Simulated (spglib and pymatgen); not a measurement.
Film: BiSbPt, P2₁3 (No. 198), a = b = c = 6.6372 Å, α = β = γ = 90.00°.

Substrate: Cu, Fm-3m (No. 225), a = b = c = 3.5774 Å, α = β = γ = 90.00°; face (110).

Q: Find a small coincidence cell for low-index faces of BiSbPt on Cu (110), and its misfit.

A: One answer among several that fit: lattice matching after Zur and McGill, cells up to 250 Å², about 3 % in length and 1 % in angle, strain as put on the film; geometry alone, chemistry at the interface ignored.

```json
[
 {"film face": "(001)", "film meshes": "none", "substrate meshes": "–", "area (Å²)": "–", "side 1 (Å)": "–", "side 2 (Å)": "–", "angle (°)": "–", "strain 1 (%)": "–", "strain 2 (%)": "–"},
 {"film face": "(110)", "film meshes": "4", "substrate meshes": "27", "area (Å²)": "244.3", "side 1 (Å)": "13.14", "side 2 (Å)": "18.59", "angle (°)": "90.0", "strain 1 (%)": "-1.0", "strain 2 (%)": "-1.0"},
 {"film face": "(111)", "film meshes": "none", "substrate meshes": "–", "area (Å²)": "–", "side 1 (Å)": "–", "side 2 (Å)": "–", "angle (°)": "–", "strain 1 (%)": "–", "strain 2 (%)": "–"},
 {"film face": "(211)", "film meshes": "none", "substrate meshes": "–", "area (Å²)": "–", "side 1 (Å)": "–", "side 2 (Å)": "–", "angle (°)": "–", "strain 1 (%)": "–", "strain 2 (%)": "–"}
]
```

Cu: The structure is the DFT-relaxed one (GGA, GGA+U or r2SCAN) of Materials Project entry mp-30.

Coordinates from mp-1227441 of the Materials Project (computed, not measured). By spglib and pymatgen, symprec 0.01 Å.
